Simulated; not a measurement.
Molecule: disilene, Si₂H₄, net charge 0, singlet state. SMILES: [SiH2]=[SiH2]
Geometry: optimised at B3LYP-D3(BJ)/def2-TZVP.

Quantity: vertical triplet-singlet gap (E(triplet) - E(singlet); each state is the SCF solution reached for its spin; for the singlet the Hartree-Fock reference is unstable and T1 is 0.018), in eV. Cores are frozen in the correlated levels unless marked. UHF or UKS for open shells. No spin-orbit coupling. Non-relativistic. Basis-set limits of correlation are two-point, X^-3; Hartree-Fock from the larger set. The bracket is a focal-point correction in the basis named.

RI-MP2/CBS(aug-cc-pV(T+d)Z,aug-cc-pV(Q+d)Z)+[CCSD(T)-MP2]/aug-cc-pV(T+d)Z gives 1.80 eV.

### Question
Another calculation gave 1.44 eV. Which level was it?
A) r2SCAN/def2-TZVPD
B) PBE/def2-TZVPD
C) SVWN5/def2-TZVPD

### Answer
A, r2SCAN/def2-TZVPD. The others give 1.65 (PBE), 1.88 (SVWN5) eV.
